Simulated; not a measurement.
System: NaH, net charge -1, doublet state. 
Geometry from a B3LYP-D3(BJ)/def2-TZVP optimisation:
```xyz
2

Na     0.0000     0.0000    -0.1694
H      0.0000     0.0000     1.8633
```
Charge -1, spin multiplicity 2.

Basis-set convergence of Hartree-Fock and MP2 correlation energies (hartree) with the program. Valence correlation only, unless marked. Open shells are spin-unrestricted. No spin-orbit coupling. Non-relativistic. This anion needs diffuse functions, which these sets lack.

| basis | functions | E(HF) | E(corr, MP2) |
|---|---|---|---|
| def2-SVP | 20 | -162.32296 | -0.02041 |
| def2-TZVPP | 46 | -162.39273 | -0.02683 |
| def2-QZVPP | 88 | ___ | ___ |

Some entries are withheld; supply them.


- def2-QZVPP, E(HF): -162.40290
- def2-QZVPP, E(corr, MP2): -0.02914
